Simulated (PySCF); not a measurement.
Gas-phase reaction: AlCl₃ + NH + 5 HCl ⇌ AlH₃.NH₃ + 4 Cl₂

Energies from PySCF, thermal terms from the rigid-rotor harmonic-oscillator model, ideal gas at 1 bar. † marks an energy on the PBE0/def2-TZVP geometry and frequencies; other levels use their own. CCSD(T) freezes the core. Open shells (unrestricted): NH (multiplicity 3); the rest are closed-shell singlets. Adducts (AlH₃.NH₃) have no counterpoise correction, and HF, PBE, BLYP, B3LYP and PBE0 lack dispersion. AlH₃.NH₃: computed as isolated molecules; such fragments, hydroxides, amides, oligomers or adducts are transient or little studied in the gas. CCSD(T) isn't extrapolated to the basis-set limit.

PBE/def2-SVP gives ΔH°(298 K) = 602 kJ.

Question: What do CCSD(T)/def2-SVP†, BLYP/def2-TZVP†, LDA/def2-TZVP† give?

Answer: CCSD(T)/def2-SVP†: 766 kJ; BLYP/def2-TZVP†: 592 kJ; LDA/def2-TZVP†: 482 kJ. For scale, ΔH°(298 K) is 602 kJ at this level, 640 kJ at ωB97M-V/def2-TZVP†, and runs from 71 to 922 kJ over the 20 levels computed († marks an energy on the PBE0/def2-TZVP geometry).
